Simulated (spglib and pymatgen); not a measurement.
Space group Cmmm (No. 65); a = 3.9109 Å, b = 12.0755 Å, c = 3.9889 Å, α = β = γ = 90.00°

```
atom  site  symmetry       x       y       z
----  ----  --------  ------  ------  ------
Ti      4i       m2m  0.0000  0.1567  0.0000
Al      2b       mmm  0.0000  0.5000  0.0000
Al      2d       mmm  0.5000  0.5000  0.5000
Al      4j       m2m  0.5000  0.1724  0.5000
```

Question: What layers does a cut along (010) meet, and what is the surface unit cell?

Answer: Surface mesh 3.911 Å × 3.989 Å, angle 90.0°, area 15.60 Å². The stacking repeats (up to a lateral shift) every 6.038 Å. Layers (atoms within 0.1 Å grouped), per mesh:

```
layer  height (Å)  atoms  gap to next (Å)
-----  ----------  -----  ---------------
1            0.00    Al2             1.89
2            1.89     Ti             0.19
3            2.08     Al             1.88
4            3.96     Al             0.19
5            4.15     Ti             1.89
```

The structure is the DFT-relaxed one (GGA, GGA+U or r2SCAN) of Materials Project entry mp-11809. Worked out with spglib and pymatgen to 0.01 Å.
